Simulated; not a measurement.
# Offsets and T(E) for GaAs/GaP, part 2 of 4

Is the second crystal in GaAs/GaP a barrier for electrons, for holes, or both? The lead is GaAs zinc blende(111) and the layer set into it GaP zinc blende(111), on a common net of side 4.066 Å (+0.0 % and +4.4 % against typed lattice constants near PBE's). Layer spacings come from each crystal relaxed along the normal on that net, and the joins take bond lengths estimated from both crystals. The first steps treat the bulk crystals alone.

PBE DFT, plane waves, PAW files (the session's first sound run).

So far, gap on path (eV): step 3 (the bulk crystal and its band edges, strain 0, crystal GaAs …) 0.145.

## (4) Relaxing along the normal, strain 0.0436, crystal GaP zinc blende(111)

System of this step: GaP. Symmetry: R3m, No. 160, trigonal system. Conventional cell: a = 4.066 Å, b = 4.066 Å, c = 9.252 Å, α = 90.00°, β = 90.00°, γ = 120.00°. Nearest to Ga lie 4 P at 2.31 to 2.47 Å. Nearest to P lie 4 Ga at 2.31 to 2.47 Å. Farther neighbours are not listed.

The crystal is held to the common net and relaxed along the normal.

File input.yaml:

```yaml
crystal:
  lattice:
    - [4.066, 0.0, 0.0]
    - [-2.033, 3.5212592918, 0.0]
    - [0.0, 0.0, 9.2523822086]
  atoms:
    - { symbol: Ga, position: [0.0, 0.0, 0.0] }
    - { symbol: P, position: [0.0, 0.0, 0.25] }
    - { symbol: Ga, position: [0.3333333333, 0.6666666667, 0.3333333333] }
    - { symbol: P, position: [0.3333333333, 0.6666666667, 0.5833333333] }
    - { symbol: Ga, position: [0.6666666667, 0.3333333333, 0.6666666667] }
    - { symbol: P, position: [0.6666666667, 0.3333333333, 0.9166666667] }
kpoints:
  mp_grid: { grid: [6, 6, 4] }
scf:
  occupations: { method: fixed }
  max_iter: 120
hamiltonian:
  xc: pbe
output: {}
relax:
  f_tol: 0.01
  max_steps: 40
  cell: { fix: [a, b, angles] }
```

Launch:

```bash
$ dft run input.yaml --threads 4 --pin off --max-ram 10240MiB --backend cpu --events-out ev --progress --plain --runs-dir out
```

Numbers of over 12 decimals in the logs are rounded to 6 here.

Output:

```text
[...]
Crystal: 6 atoms, lattice volume = 132.470 Å³
Basis set: ecut = 420 eV, 2599 PW (Γ), exchange–correlation on 60×60×128 points (8 copies of the dense FFT grid, shifted against one another)
Bands: 33, of which v1, the nominal top of the filled ones, is band 27 counted from 1 (26 counted from 0)
Symmetry: 18 space group operations
[...]
k-points: 24 of 144 (time reversal used)
[...]
SCF iter   1: F=—  HF=-13618.354696 eV  |F-HF|=—  |Δ(HF+E_count)|=         —  Δρ=1.27e-3  dr2=3.06e-3  ethr=1.77e-3  ⟨swp⟩=5.3  Hψ=2972  notcnv=0  defer=68
[...]
SCF iter   7: F=-13618.350430 eV  HF=-13618.350430 eV  |F-HF|=3.98e-9  |Δ(HF+E_count)|=   1.62e-7  Δρ=1.30e-6  dr2=2.50e-9  ethr=1.85e-10  ⟨swp⟩=5.0  Hψ=2891  notcnv=0
SCF 1 converged in 7 iterations: F = -13618.350430 eV  dr2 = 2.50e-9
[...]
relax step   1: F+E_penalty+E_count = -13618.35043032 eV  Δ(F+E_penalty+E_count) = +0.000e0 eV  max|allowed force component| = 5.829e-1 eV/Å  Δτ_max = 0.0000 Å  P = -3.171 GPa  Ω = 132.470 Å³  fix = [a, b, alpha, beta, gamma]  reactions: a -6.850, b -6.850 GPa  (7 SCF iters, dr2 threshold 1.00e-7 eV, accepted)
Crystal: 6 atoms, lattice volume = 133.265 Å³
[...]
SCF iter   5: F=-13618.396571 eV  HF=-13618.396571 eV  |F-HF|=1.75e-7  |Δ(HF+E_count)|=   2.04e-6  Δρ=1.65e-5  dr2=4.55e-7  ethr=1.11e-9  ⟨swp⟩=3.8  Hψ=3262  notcnv=0
SCF 2 converged in 5 iterations: F = -13618.396571 eV  dr2 = 4.55e-7
relax step   2: F+E_penalty+E_count = -13618.39657146 eV  Δ(F+E_penalty+E_count) = -4.614e-2 eV  max|allowed force component| = 2.340e-1 eV/Å  Δτ_max = 0.0129 Å  P = -3.845 GPa  Ω = 133.265 Å³  energy of the carried Pulay correction = -1.703e-4 eV  fix = [a, b, alpha, beta, gamma]  reactions: a -6.700, b -6.700 GPa  (5 SCF iters, dr2 threshold 6.00e-7 eV, accepted)
Crystal: 6 atoms, lattice volume = 134.179 Å³
[...]
SCF iter   5: F=-13618.407467 eV  HF=-13618.407467 eV  |F-HF|=2.78e-7  |Δ(HF+E_count)|=   1.45e-6  Δρ=1.06e-5  dr2=2.03e-7  ethr=1.11e-9  ⟨swp⟩=3.6  Hψ=3411  notcnv=0
SCF 3 converged in 5 iterations: F = -13618.407467 eV  dr2 = 2.03e-7
relax step   3: F+E_penalty+E_count = -13618.40746696 eV  Δ(F+E_penalty+E_count) = -1.090e-2 eV  max|allowed force component| = 3.462e-2 eV/Å  Δτ_max = 0.0068 Å  P = -4.392 GPa  Ω = 134.179 Å³  energy of the carried Pulay correction = -3.646e-4 eV  fix = [a, b, alpha, beta, gamma]  reactions: a -6.658, b -6.658 GPa  (5 SCF iters, dr2 threshold 6.00e-7 eV, accepted)
[...]
relax step   4: F+E_penalty+E_count = -13618.40766421 eV  Δ(F+E_penalty+E_count) = -1.973e-4 eV  max|allowed force component| = 3.151e-3 eV/Å  Δτ_max = 0.0022 Å  P = -4.397 GPa  Ω = 134.138 Å³  energy of the carried Pulay correction = -3.559e-4 eV  fix = [a, b, alpha, beta, gamma]  reactions: a -6.619, b -6.619 GPa  (5 SCF iters, dr2 threshold 7.49e-8 eV, accepted)
[...]
relax step   5: F+E_penalty+E_count = -13618.40805401 eV  Δ(F+E_penalty+E_count) = -3.898e-4 eV  max|allowed force component| = 3.213e-3 eV/Å  Δτ_max = 0.0000 Å  P = -4.396 GPa  Ω = 134.138 Å³  fix = [a, b, alpha, beta, gamma]  reactions: a -6.619, b -6.619 GPa  stress off target by 5.06e-2 GPa on what of the cell is left free  SCF on the basis re-selected at this cell (its energy is not comparable with the rows above)  (7 SCF iters)
[...]
relax step   6: F+E_penalty+E_count = -13618.40805493 eV  Δ(F+E_penalty+E_count) = -9.222e-7 eV  max|allowed force component| = 4.981e-5 eV/Å  Δτ_max = 0.0004 Å  P = -4.420 GPa  Ω = 134.197 Å³  energy of the carried Pulay correction = -1.253e-5 eV  fix = [a, b, alpha, beta, gamma]  reactions: a -6.630, b -6.630 GPa  (5 SCF iters, dr2 threshold 6.39e-9 eV, accepted)
[...]
SCF iter   1: F=—  HF=-13618.407760 eV  |F-HF|=—  |Δ(HF+E_count)|=         —  Δρ=9.02e-5  dr2=2.26e-7  ethr=3.84e-7  ⟨swp⟩=3.6  Hψ=5209  notcnv=0  defer=93
eigensolver tolerance schedule: the retry pair's looser diagonalisation over-reported the residual by 915.76 of it (diagonalisation noise at 0.13 of the residual, at the tolerance the schedule requests for it); recorded, not acted on — ethr = c·dr2/N_el stays at c = 1.0e-1
[...]
SCF iter   2: F=—  HF=-13618.407989 eV  |F-HF|=—  |Δ(HF+E_count)|=   2.29e-4  Δρ=4.55e-5  dr2=5.82e-8  ethr=4.19e-10  ⟨swp⟩=2.5  Hψ=1270  notcnv=0  defer=74
[...]
SCF iter   5: F=-13618.408067 eV  HF=-13618.408067 eV  |F-HF|=9.82e-11  |Δ(HF+E_count)|=  3.42e-10  Δρ=1.53e-7  dr2=5.34e-11  ethr=1.00e-12  ⟨swp⟩=4.9  Hψ=2883  notcnv=0
SCF 7 converged in 5 iterations: F = -13618.408067 eV  dr2 = 5.34e-11
relax step   7: F+E_penalty+E_count = -13618.40806741 eV  Δ(F+E_penalty+E_count) = -1.247e-5 eV  max|allowed force component| = 5.154e-5 eV/Å  Δτ_max = 0.0000 Å  P = -4.420 GPa  Ω = 134.197 Å³  fix = [a, b, alpha, beta, gamma]  reactions: a -6.630, b -6.630 GPa  stress off target by 1.35e-3 GPa on what of the cell is left free  SCF on the basis re-selected at this cell (its energy is not comparable with the rows above)  (5 SCF iters)
[...]
SCF converged after 5 iterations
Free energy (F): -13618.408067 eV
[...]
Internal energy: -13618.408067 eV  (E = F + TS)
E sigma→0 (E₀):  -13618.408067 eV
Fermi energy:    6.064187 eV
[...]
--- Forces (eV/Å), atoms counted from 1 ---
  atom   1  Ga    -0.00000000    -0.00000000     0.00005149
  atom   2  P      0.00000000     0.00000000    -0.00005160
  atom   3  Ga    -0.00000000    -0.00000000     0.00005149
  atom   4  P      0.00000000     0.00000000    -0.00005160
  atom   5  Ga    -0.00000000    -0.00000000     0.00005149
  atom   6  P      0.00000000     0.00000000    -0.00005160
  max |Σ_I F_I| component: 3.19e-7 eV/Å
--- Stress (GPa, compression-positive) ---
       -6.630180       0.000000      -0.000000
       -0.000000      -6.630180      -0.000000
       -0.000000      -0.000000       0.001348
  P = ⅓ Tr σ = -4.4197 GPa (-44.197 kbar)
--- Relaxed structure (5 steps of the walk, 5 accepted, 2 SCFs on fresh bases) ---
[...]
cell:  # Å, volume = 134.1970 Å³
    - [4.066000, 0, 0]
    - [-2.033000, 3.521259, 0]
    - [0, 0, 9.372972]
  atoms:
    - { symbol: Ga, position: [-5.902147255040118e-19, 0, -0.00233622] }
    - { symbol: P, position: [5.902147255040118e-19, 0, 0.252336] }
    - { symbol: Ga, position: [0.333333, 0.666667, 0.330997] }
    - { symbol: P, position: [0.333333, 0.666667, 0.585670] }
    - { symbol: Ga, position: [0.666667, 0.333333, 0.664330] }
    - { symbol: P, position: [0.666667, 0.333333, 0.919003] }
```

The job ended after 11 s (4 threads of Arm Neoverse V2, shared host; peak memory 0.43 GiB).

Relaxation path:

```tsv
step	energy less that of the first step (eV)	largest force component (eV/Å)	pressure (GPa)	volume (Å³)
1	0.0000	0.5829	-3.17	132.47
2	-0.0461	0.2340	-3.85	133.27
3	-0.0570	0.0346	-4.39	134.18
4	-0.0572	0.0032	-4.40	134.14
5*	-0.0576	0.0032	-4.40	134.14
6	-0.0576	0.0001	-4.42	134.20
7*	-0.0576	0.0001	-4.42	134.20
```

Relaxation steps marked * repeat the geometry before them on a plane-wave basis chosen anew for their cell, so energy and pressure can jump there.

Forces are held to the 18 operations that the run works with; a distortion that breaks them can't arise in this run.

```tsv
conventional cell, symmetrised	before	after	change
a (Å)	4.066	4.066	+0.0 %
b (Å)	4.066	4.066	+0.0 %
c (Å)	9.252	9.373	+1.3 %
volume (Å³/atom)	22.08	22.37	+1.3 %
```

The atoms that moved most (Å, as changes of fractional coordinates times the final cell):

```tsv
atom	dx	dy	dz	length
P4	0.000	0.000	0.022	0.022
Ga1	0.000	0.000	-0.022	0.022
Ga3	0.000	0.000	-0.022	0.022
P2	0.000	0.000	0.022	0.022
Ga5	0.000	0.000	-0.022	0.022
P6	0.000	0.000	0.022	0.022
```

Final coordinates:

```xyz
6
Lattice="4.0660 0.0000 0.0000 -2.0330 3.5213 0.0000 0.0000 0.0000 9.3730" Properties=species:S:1:pos:R:3 pbc="T T T"
Ga    0.0000    0.0000   -0.0219
P     0.0000    0.0000    2.3651
Ga    0.0000    2.3475    3.1024
P     0.0000    2.3475    5.4895
Ga    2.0330    1.1738    6.2268
P     2.0330    1.1738    8.6138
```

This step gave:

```yaml
free_energy: -13618.4081 eV
fermi_energy: 6.064 eV
pressure: -4.420 GPa
```

The relaxation ends with a largest force component of 5.2e-5 eV/Å.

## (5) The bulk crystal and its band edges, strain 0.0436, crystal GaP zinc blende(111)

The band edges of the next crystal.

File input.yaml:

```yaml
crystal:
  lattice:
    - [4.066, 0.0, 0.0]
    - [-2.033, 3.5212592918, 0.0]
    - [0.0, 0.0, 9.3729716725]
  atoms:
    - { symbol: Ga, position: [0.0, 0.0, -0.0023362194] }
    - { symbol: P, position: [0.0, 0.0, 0.2523362194] }
    - { symbol: Ga, position: [0.3333333333, 0.6666666667, 0.330997114] }
    - { symbol: P, position: [0.3333333333, 0.6666666667, 0.5856695527] }
    - { symbol: Ga, position: [0.6666666667, 0.3333333333, 0.6643304473] }
    - { symbol: P, position: [0.6666666667, 0.3333333333, 0.919002886] }
kpoints:
  mp_grid: { grid: [8, 8, 4] }
  band_path: { path: [VBM, CBM], npoints: 24 }
scf:
  occupations: { method: fixed }
  max_iter: 120
hamiltonian:
  xc: pbe
output:
  eigenvalues: true
checkpoint:
  write: GaP.run
  compress: false
  write_wavefunctions: false
```

Output:

```text
[...]
Crystal: 6 atoms, lattice volume = 134.197 Å³
Basis set: ecut = 420 eV, 2599 PW (Γ)
Bands: 33, of which v1, the nominal top of the filled ones, is band 27 counted from 1 (26 counted from 0)
Symmetry: 18 space group operations
[...]
k-points: 35 of 256 (time reversal used)
[...]
SCF iter   1: F=—  HF=-13618.428723 eV  |F-HF|=—  |Δ(HF+E_count)|=         —  Δρ=1.36e-3  dr2=4.00e-3  ethr=1.77e-3  ⟨swp⟩=5.2  Hψ=4326  notcnv=0  defer=102
[...]
SCF iter   7: F=-13618.424735 eV  HF=-13618.424735 eV  |F-HF|=4.11e-9  |Δ(HF+E_count)|=   1.90e-7  Δρ=1.19e-6  dr2=1.56e-9  ethr=1.85e-10  ⟨swp⟩=11.1  Hψ=4965  notcnv=0
SCF 1 converged in 7 iterations: F = -13618.424735 eV  dr2 = 1.56e-9
[...]
SCF converged after 7 iterations
Free energy (F): -13618.424735 eV
[...]
Internal energy: -13618.424735 eV  (E = F + TS)
E sigma→0 (E₀):  -13618.424735 eV
Fermi energy:    6.062166 eV
[...]
--- Band table (eV; the first three rows and the last of 35) ---
  k-point 0: bands = [... 23 lower, 4.8738, 5.7904, 5.7904, 6.0622, 6.8381, 6.9993, 6.9993, 9.5813, ... 2 higher]
  k-point 1: bands = [... 23 lower, 5.1175, 5.1541, 5.6771, 5.6771, 6.8066, 7.2853, 7.3723, 9.7568, ... 2 higher]
  k-point 2: bands = [... 23 lower, 5.4116, 5.4116, 5.4116, 5.4116, 6.7403, 7.5317, 7.5317, 10.1438, ... 2 higher]
  k-point 34: bands = [... 23 lower, 3.1321, 3.5862, 3.5862, 4.2984, 9.3788, 9.9099, 9.9099, 10.3794, ... 2 higher]
```

Wall time 12 s (4 threads); peak memory 0.44 GiB.

Numbers from this step:

```yaml
free_energy: -13618.4247 eV
fermi_energy: 6.062 eV
gap_on_the_k_mesh: 0.6781 eV
gap_on_path: 0.6776 eV, by band count; negative where bands overlap
edge_places_on_path: 0, 0.3361 1/A along the path
```

Electronic bands along the path, in eV, zero at the Fermi level (highest filled level under fixed occupations); v1 is the highest filled band, c1 the lowest empty one:

```tsv
point	v4	v3	v2	v1	c1	c2	c3	c4
VBM	-1.16	-0.31	-0.28	0.00	0.81	0.95	0.95	3.52
halfway	-0.93	-0.91	-0.40	-0.37	0.75	1.23	1.31	3.68
CBM	-0.65	-0.65	-0.65	-0.65	0.68	1.47	1.47	4.08
```

The searched edges give 0.678 eV, as on the mesh.

## (6) Transmission through the layer, stack GaAs 12 / GaP 2, barrier thickness 3.23 Å

This step: PBE DFT, plane waves, PAW files; ballistic transmission by layer matching, the first crystal as both leads.

System of this step: GaAs (12) / GaP (2). The cell holds 14 atoms: 6 As, 7 Ga and 1 P. Cell: a = 4.066 Å, b = 4.066 Å, c = 23.111 Å, α = 95.0°, β = 85.0°, γ = 120.0°. Regions: 0: GaAs, 12 atoms (6 As and 6 Ga); 1: GaP, 2 atoms (1 P and 1 Ga). The structure's axis is c.

The layer is set into the first crystal, whose middle serves as both leads. T(E) is solved over a window about the lead's gap, at the wavevectors (0, 0).

File input.yaml:

```yaml
crystal:
  lattice:
    - [4.066, 0.0, 0.0]
    - [-2.033, 3.5212592918, 0.0]
    - [2.033, -1.1737530973, 22.9915392462]
  atoms:
    - { symbol: As, position: [0.0, 0.0, 0.0] }
    - { symbol: Ga, position: [0.3213872733, 0.6786127267, 0.0358381801] }
    - { symbol: As, position: [0.285327231, 0.714672769, 0.1440183071] }
    - { symbol: Ga, position: [0.6067145043, 0.3932854957, 0.1798564871] }
    - { symbol: As, position: [0.570654462, 0.429345538, 0.2880366141] }
    - { symbol: Ga, position: [-0.1079582647, 0.1079582647, 0.3238747942] }
    - { symbol: As, position: [-0.1440183071, 0.1440183071, 0.4320549212] }
    - { symbol: Ga, position: [0.1773689662, 0.8226310338, 0.4678931013] }
    - { symbol: As, position: [0.1413089239, 0.8586910761, 0.5760732283] }
    - { symbol: Ga, position: [0.4626961972, 0.5373038028, 0.6119114084] }
    - { symbol: As, position: [0.4266361549, 0.5733638451, 0.7200915354] }
    - { symbol: Ga, position: [-0.2519765718, 0.2519765718, 0.7559297154] }
    - { symbol: P, position: [-0.2864404467, 0.2864404467, 0.85932134] }
    - { symbol: Ga, position: [0.0362036453, 0.9637963547, 0.8913890641] }
kpoints:
  mp_grid: { grid: [8, 8, 1] }
scf:
  occupations: { method: fermi_dirac, width: 0.02585 }
  max_iter: 120
hamiltonian:
  xc: pbe
output:
  eigenvalues: true
  transmission:
    leads: [[5, 7]]
    kpoints: [[0.0, 0.0]]
    e_range: [-1.57, 2.03]
    de: 0.04
  write_potential: true
  write_density: true
  volumetric_format: npy
```

Output:

```text
Warning: crystal.symmetry: narrowed to the stabiliser of the k-point mesh — unitary ops 6 → 2; excluded 4 operations that carry a point of the 8×8×1 mesh (shift [0, 0, 0]) off the mesh (the run samples exactly the mesh kpoints.mp_grid names, as under crystal.symmetry.detect: false, and its converged state has the mesh's symmetry, not the crystal's; ε∞, the Born charges and the force constants of a linear response (`dielectric:` by the response, `phonons.method: dfpt`) are averaged over those of the crystal's operations that the state keeps within a tolerance, where `mesh_tensors`, `unaveraged_element` or `gamma_mean_max_change_ev_ang2` stands beside them; [rest of the remark cut]
[...]
Crystal: 14 atoms, lattice volume = 329.180 Å³
Basis set: ecut = 420 eV, 6449 PW (Γ)
Bands: 112, of which v1, the nominal top of the filled ones, is band 93 counted from 1 (92 counted from 0)
Symmetry: 2 space group operations
k-points: 21 of 64 (time reversal used)
[...]
SCF iter   1: F=—  HF=-56378.626408 eV  |F-HF|=—  |Δ(HF+E_count)|=         —  Δρ=1.79e-3  dr2=2.34e-2  ethr=1.77e-3  ⟨swp⟩=6.3  Hψ=8773  notcnv=0  defer=17
[...]
SCF iter   9: F=-56378.614889 eV  HF=-56378.614889 eV  |F-HF|=9.53e-9  |Δ(HF+E_count)|=   2.37e-7  Δρ=2.29e-6  dr2=2.12e-8  ethr=5.38e-11  ⟨swp⟩=9.1  Hψ=8548  notcnv=0
SCF 1 converged in 9 iterations: F = -56378.614889 eV  dr2 = 2.12e-8
[...]
transmission: 5 of 31 steps passed
transmission: 13 of 31 steps passed
[...]
transmission: 31 of 31 steps passed
SCF converged after 9 iterations
Free energy (F): -56378.614889 eV
[...]
Internal energy: -56378.614756 eV  (E = F + TS)
E sigma→0 (E₀):  -56378.614823 eV
Entropy (-TS):   -0.000133 eV (-0.010 meV/atom)
Fermi energy:    7.481132 eV
[...]
--- Band table (eV; the first three rows and the last of 21) ---
  k-point 0: bands = [... 89 lower, 7.0914, 7.3333, 7.3334, 7.3557, 7.5905, 8.0901, 8.2621, 8.4757, ... 15 higher]
  k-point 1: bands = [... 89 lower, 6.6535, 7.0126, 7.1209, 7.1478, 8.8024, 9.0468, 9.3021, 9.3462, ... 15 higher]
  k-point 2: bands = [... 89 lower, 6.3234, 6.4919, 6.5739, 6.7556, 9.0106, 9.1997, 9.3659, 9.5046, ... 15 higher]
  k-point 20: bands = [... 89 lower, 5.8287, 5.8763, 6.1359, 6.2036, 8.7207, 8.7741, 8.8577, 9.0381, ... 15 higher]
--- Transmission ---
  basis      : 121 plane waves across, 31 finite elements along
  points     : 1, as listed
  energies   : 91 from -1.570000 to 2.030000 eV about the Fermi level, 0.040000 eV apart; the leads are filled to 0.000000 eV, and channels, transmission and decay are at -0.010000 eV
  crystal 0  : As1Ga1, at the sites [5, 7], period 3.3112 Å, over 21.52 Å; its Hamiltonian steps by up to 9.0 meV
    offset         : up to 0.0000 Å between an atom of the period and one for which it stands
    channels       : 0.000000e0 a spin
    conductance    : none, the energies end too early or step too widely for 300 K: set another output.transmission.e_range or a lower de, or, where they end at an eighth of basis.ecutwfc, a higher one
    slowest decay  : 0.0091 /Å at (0.0000, 0.0000)
  junction   : crystal 0 to crystal 0, 8.28 to 27.96 Å
    transmission   : 0.000000e0 a spin
[...]
```

Wall time 26 s (4 threads); peak memory 1.3 GiB.

Numbers from this step:

```
free energy                                     : -56378.6149 eV
Fermi energy                                    : 7.481 eV
potential step in the lower lead                : 9 meV
slowest decay in the lead, at its filling level : 0.0091 Å⁻¹
```

One spin. The transmission, mean over the listed wavevectors by energy, zero at the Fermi level:

```tsv
energy (eV)	transmission, mean over the listed wavevectors
-1.410	0.979
-1.210	0.979
-1.010	1.73
-0.810	2.07
-0.610	2.24
-0.530	2.26
-0.410	2.22
-0.210	1.90
-0.010	0
0.190	0.973
0.350	0.976
0.390	0.976
0.590	0.374
0.790	1.18
0.990	1.52
1.070	1.54
1.190	1.48
1.390	0
1.590	0
1.790	0
1.990	0
```

Lower lead, k parallel (0, 0); values up to 1.5 1/Å, a degenerate pair printed once or twice; energies at which all values exceed this have no row. Im kz of the slowest decaying states against energy, zero at the Fermi level:

```tsv
energy (eV)	decay 1 (Å⁻¹)	decay 2 (Å⁻¹)	decay 3 (Å⁻¹)	decay 4 (Å⁻¹)
-1.410	0.318	0.318	0.965	1.17
-1.210	0.0917	0.0917	0.915	1.15
-1.010	0.864	1.14	1.32	-
-0.810	0.811	1.12	1.31	-
-0.610	0.756	1.11	1.30	-
-0.410	0.697	1.09	1.28	-
-0.210	0.634	1.07	1.27	-
-0.010	0.00909	0.151	0.151	0.564
0.190	0.239	0.239	0.484	1.04
0.390	0.290	0.388	1.02	1.23
0.590	0.254	0.323	1.000	1.22
0.790	0.346	0.980	1.20	-
0.990	0.362	0.960	1.19	-
1.190	0.371	0.939	1.17	-
1.390	0.0887	0.376	0.917	1.15
1.590	0.154	0.377	0.894	0.894
1.790	0.188	0.373	0.871	0.871
1.990	0.208	0.367	0.367	0.846
```

Lower lead, k parallel (0, 0). Table of Re kz of states that move upwards by energy, zero at the Fermi level:

```tsv
energy (eV)	channel 1 (Å⁻¹)	channel 2 (Å⁻¹)	channel 3 (Å⁻¹)
-1.57	-0.180	-	-
-1.49	-0.171	-	-
-1.37	-0.157	-	-
-1.29	-0.148	-	-
-1.17	-0.846	-0.846	-0.135
-1.09	-0.727	-0.727	-0.126
-0.97	-0.618	-0.618	-0.112
-0.89	-0.561	-0.561	-0.103
-0.81	-0.509	-0.509	-0.0939
-0.69	-0.438	-0.438	-0.0800
-0.61	-0.392	-0.392	-0.0706
-0.49	-0.326	-0.326	-0.0564
-0.41	-0.280	-0.280	-0.0468
-0.29	-0.206	-0.206	-0.0320
-0.21	-0.147	-0.147	-0.0217
-0.13	-0.0498	-0.0498	-0.0101
-0.01	-	-	-
0.07	0.00711	-	-
0.19	0.0257	-	-
0.27	0.0370	-	-
0.39	0.0540	-	-
0.47	0.0657	-	-
0.59	0.0839	-	-
0.67	0.0967	-	-
0.75	-0.865	0.110	-
0.87	-0.697	0.132	-
0.95	-0.628	0.148	-
1.07	-0.540	0.176	-
1.15	-0.485	0.199	-
1.27	-0.390	0.253	-
1.35	-	-	-
1.43	-	-	-
1.55	-	-	-
1.63	-	-	-
1.75	-	-	-
1.83	-	-	-
1.95	-	-	-
2.03	-	-	-
```

At the listed wavevectors the lead's channels close after -0.13 eV and open again at +0.07 eV (grid energies). At +0.27 eV, 0.2 eV over the upper of these grid energies, the mean transmission is 0.98, and at -0.33 eV it is 2.1. In the worse lead the potential repeats within 9 meV, which the program lets pass.

[end of part 2 of 4]

[Logs are printed without paths, hosts, clocks, repeated set-up lines and the standing remarks that a program may print on its own settings, such as how far it seeks lower states.]

[Hosts, paths, dates, database ids (printed as entryN), source tags and the programs' standing remarks are cut or masked in the printed files.]
